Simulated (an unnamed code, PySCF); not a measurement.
Breaking a bond: AsH, triplet.

Levels: NEVPT4(SD) = FIC NEVPT4(SD) on CASSCF(6,5)/def2-TZVP, cores with 3d frozen run with the unnamed code; ROCCSDT(Q) = CCSDT(Q)/B on ROHF/def2-TZVP, cores with 3d frozen (unnamed code); UHF/6-31G* = PySCF 2.14.0 with unrestricted Hartree-Fock/6-31G*, spherical d; UCCSD(T) = unnamed code with CCSD(T) on UHF/def2-TZVP, cores with 3d frozen.

Energies are in kJ/mol, each relative to the lowest point of its own curve near equilibrium.

| R / Å | NEVPT4(SD) | ROCCSDT(Q) | UHF/6-31G* | UCCSD(T) |
|---|---|---|---|---|
| 1.17 | 207.8 | 207.8 | 206.5 | 207.5 |
| 1.21 | 153.1 | 153.2 | 151.1 | 152.9 |
| 1.31 | 61.7 | 61.7 | 58.8 | 61.5 |
| 1.36 | 34.5 | 34.4 | 31.6 | 34.3 |
| 1.44 | 9.1 | 9.0 | 7.1 | 8.9 |
| 1.46 | 5.6 | 5.5 | 3.9 | 5.4 |
| 1.53 | 0.0 | 0.0 | 0.0 | 0.0 |
| 1.59 | 2.0 | 2.0 | 3.8 | 2.1 |
| 1.62 | 4.8 | 4.8 | 7.7 | 5.0 |
| 1.66 | 10.0 | 10.1 | 14.4 | 10.3 |
| 1.74 | 24.3 | 24.6 | 32.1 | 24.9 |
| 1.92 | 67.2 | 67.9 | 81.4 | 68.7 |
| 2.08 | 108.6 | 109.6 | 117.8 | 111.6 |
| 2.31 | 162.0 | 163.5 | 147.1 | 168.1 |
| 2.53 | 200.5 | 202.5 | 160.5 | 209.0 |
| 2.74 | 225.0 | — | 166.9 | 233.7 |
| 3.07 | 245.1 | — | 171.5 | 251.2 |
| 3.38 | 252.8 | — | 173.2 | 256.6 |
| 3.79 | 256.4 | — | 174.0 | 258.8 |
| 4.12 | 257.4 | — | 174.3 | 259.4 |
| 4.59 | 257.9 | — | 174.5 | 259.6 |
| 5.33 | 258.1 | — | 174.6 | 259.8 |
| 6.16 | 258.2 | — | 174.7 | 259.8 |

At the longest distance, 6.16 Å, UCCSD(T) lies highest above its minimum (259.8 kJ/mol) and UHF/6-31G* lowest (174.7 kJ/mol).

A dash means that the run gave no value there, or that the column was ended at a point which the program doubted or which failed a test of continuity chosen for this set; such a test can also cut sound points.

The T1 diagnostic of CCSD on the restricted reference of ROCCSDT(Q) exceeds 0.045 at 2.31 to 2.74 Å. The unrestricted determinant behind UHF/6-31G* is spin-contaminated at 1.92 to 6.16 Å (<S²> up to 3.0, against 2.00 for a pure triplet). The unrestricted determinant behind UCCSD(T) is spin-contaminated at 2.08 to 6.16 Å (<S²> up to 3.0, against 2.00 for a pure triplet).
